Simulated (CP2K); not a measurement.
Consider 2-borylthiophene at its PBE geometry (Å).

```xyz
11

B     2.2132    0.1469    0.0757
C     0.7030    0.1694    0.0119
C    -0.2048   -0.8971    0.0630
C    -1.5561   -0.5088   -0.0203
C    -1.6958    0.8679   -0.1359
S    -0.1884    1.6584   -0.1418
H     2.7729   -0.9076    0.1837
H     2.8485    1.1616    0.0206
H     0.1304   -1.9287    0.1590
H    -2.4016   -1.1935    0.0018
H    -2.6213    1.4315   -0.2178
```

Method: CP2K XAS_TDP, all-electron GAPW, PBEh(45%), aug-cc-pVDZ, TDA, GW2X-corrected core level, no relativity.

Where do the C K-edge lines lie, and how strong are they?

Leading lines: C2 286.12 eV, C3 286.31 eV, C4 287.42 eV and C5 286.44 eV. The leading line of an atom is its first one with 35 % of the strongest within 2.5 eV of its lowest line over the strength cut. Core ionisation energies at this level: C3 292.19, C4 292.09, C2 291.49 and C5 292.42 eV.

The first six lines of each atom with a strength over 0.0015:

| atom | energy (eV) | states | strength, one atom | above the computed threshold |
| --- | --- | --- | --- | --- |
| C2 (bonded to B, C and S) | 286.12 | 1 | 0.0209 |  |
|  | 288.21 | 1 | 0.0300 |  |
|  | 288.80 | 1 | 0.0375 |  |
|  | 290.17 | 2 | 0.0028 |  |
|  | 291.26 | 1 | 0.0027 |  |
|  | 291.44 | 2 | 0.0024 |  |
| C3 (bonded to 2 C and H) | 286.31 | 1 | 0.0457 |  |
|  | 289.71 | 1 | 0.0067 |  |
|  | 290.32 | 1 | 0.0099 |  |
|  | 290.75 | 1 | 0.0035 |  |
|  | 291.08 | 1 | 0.0038 |  |
|  | 291.21 | 1 | 0.0029 |  |
| C4 (bonded to 2 C and H) | 287.42 | 1 | 0.0312 |  |
|  | 288.20 | 1 | 0.0224 |  |
|  | 290.07 | 1 | 0.0107 |  |
|  | 290.87 | 1 | 0.0044 |  |
|  | 291.22 | 2 | 0.0030 |  |
|  | 291.34 | 1 | 0.0046 |  |
| C5 (bonded to C, S and H) | 286.44 | 1 | 0.0496 |  |
|  | 290.06 | 1 | 0.0044 |  |
|  | 290.07 | 1 | 0.0245 |  |
|  | 290.37 | 1 | 0.0182 |  |
|  | 291.43 | 1 | 0.0047 |  |
|  | 291.52 | 1 | 0.0021 |  |

Lines are vertical, at one geometry, with no vibrational structure. GW2X ionisation energies and lines can be off by 1 to 2 eV either way, and a good line position may hide errors that cancel. These values hold no scalar relativity, about 0.1 eV for C 1s. Rydberg lines, and the discretised continuum above threshold, depend on the basis and the box.

Cost of the run (CP2K, core-level spectrum, PBEh(45%), all-electron, C4H5BS, 11 atoms, basis aug-cc-pVDZ): 38 s of wall time on 2 threads of Arm Neoverse V2, shared host.

[Banner, clock and machine lines of the logs are left out without a mark of their own.]

[Logs are printed without paths, hosts, clocks, repeated set-up lines and the standing remarks that a program may print on its own settings, such as how far it seeks lower states.]

[Hosts, paths, dates, database ids (printed as entryN), source tags and the programs' standing remarks are cut or masked in the printed files.]
